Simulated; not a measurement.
C (diamond structure), cut as (100) film, 9 layers, 2x1 monohydride, C36H8: gap against strain

These are PBE (plane waves to 420 eV, PAW) values and carry that method's errors.

Model cells with vacuum, atoms relaxed in the symmetry of the start, in-plane lattice strained and held; no spin polarisation, no spin-orbit coupling. All 7 runs at hand. Cells whose bonds changed on relaxing and cells without a resolved gap are not counted.

| strain ε (%) | Kohn-Sham gap (eV) | fit | residual |
|---|---|---|---|
| -4.0 | 2.956 | 2.961 | -0.005 |
| -2.0 | 3.295 | 3.301 | -0.006 |
| -1.0 | 3.423 | 3.377 | 0.046 |
| 0.0 | 3.364 | 3.390 | -0.026 |
| 1.0 | 3.307 | 3.340 | -0.033 |
| 2.0 | 3.252 | 3.228 | 0.024 |

Least squares on these 6 rows with a + b·ε + c·ε² gives a = 3.390, b = -0.01808, c = -0.03130; the standard error (residuals over rows less coefficients) is 0.0390 eV. It is the least of the forms tried; the others: a + b·ε, 0.1473 eV. The chosen form's error is 24 % of the rows' own spread, so it follows them only loosely.

Problem. One run of the series is withheld: strain ε (%) 4.0. What does the fit predict for it, and what does the run give?

Solution. The fit gives 2.817 eV; the run gives 3.144 eV. The fit is low by 0.327 eV, about 8 times its standard error. The row lies beyond the fitted range.
